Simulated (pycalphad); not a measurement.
Effect of Zn content in Sn-Zn

All values are pycalphad results on the COST 507 light-alloy database (1999) (1 atm), not direct measurements. The data set is of 1999 and partly superseded. Amounts are mole fractions of atoms.

| alloy | liquidus (K) | first solid | solidus (K) | phases at 410 K |
|---|---|---|---|---|
| Sn-8.009Zn (wt.%) | 473 | HCP_ZN | 472 | BCT_A5 0.87, HCP_ZN 0.13 |
| Sn-10.92Zn (wt.%) | [?] | HCP_ZN | 472 | [?] |
| Sn-17.14Zn (wt.%) | 538 | HCP_ZN | 472 | BCT_A5 0.73, HCP_ZN 0.27 |
| Sn-39.84Zn (wt.%) | 617 | HCP_ZN | 472 | HCP_ZN 0.54, BCT_A5 0.46 |

Some entries are withheld; supply them.


- Sn-10.92Zn (wt.%), liquidus (K): 498
- Sn-10.92Zn (wt.%), phases at 410 K: BCT_A5 0.82, HCP_ZN 0.18

HCP_ZN is hcp (Zn); BCT_A5 is bct (Sn).
